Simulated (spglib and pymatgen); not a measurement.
## YbGeRh in Pnma

Space group Pnma (No. 62); a = 7.2024 Å, b = 4.3989 Å, c = 7.1017 Å, α = 90.00°, β = 90.00°, γ = 90.00°

| atom | site | symmetry | x | y | z |
|---|---|---|---|---|---|
| Yb | 4c | .m. | 0.0088 | 0.7500 | 0.3129 |
| Ge | 4c | .m. | 0.2999 | 0.2500 | 0.3927 |
| Rh | 4c | .m. | 0.1467 | 0.2500 | 0.0695 |

Question: How many optical modes are there at Γ, of which symmetry, and which show in IR and Raman spectra?

Answer: Point group mmm, 12 atoms in the primitive cell, 36 modes. Γ = 6Ag + 3B1g + 6B2g + 3B3g + 3Au + 6B1u + 3B2u + 6B3u. Acoustic: B1u + B2u + B3u. IR active: 5B1u + 2B2u + 5B3u. Raman active: 6Ag + 3B1g + 6B2g + 3B3g. Silent: 3Au. (Labels as in phonopy's character tables, standard setting.)

Question: State what symmetry allows for the dielectric, piezoelectric and elastic tensors.

Answer: 
```
Quantity                                                                               Result
------------------------  -------------------------------------------------------------------
Point group                                                                               mmm
Centre of inversion                                                                       yes
Chiral (Sohncke) group                                                                     no
Spontaneous polarisation                                                            forbidden
Dielectric tensor                                       3 independent; non-zero ε11, ε22, ε33
Piezoelectric tensor                                                                 all zero
Elastic tensor            9 independent; non-zero C11, C12, C13, C22, C23, C33, C44, C55, C66
```

(Cartesian frame: a along x, b in the xy plane; Voigt indices.)

Coordinates from mp-20498 of the Materials Project (computed, not measured). By spglib and pymatgen, symprec 0.01 Å.
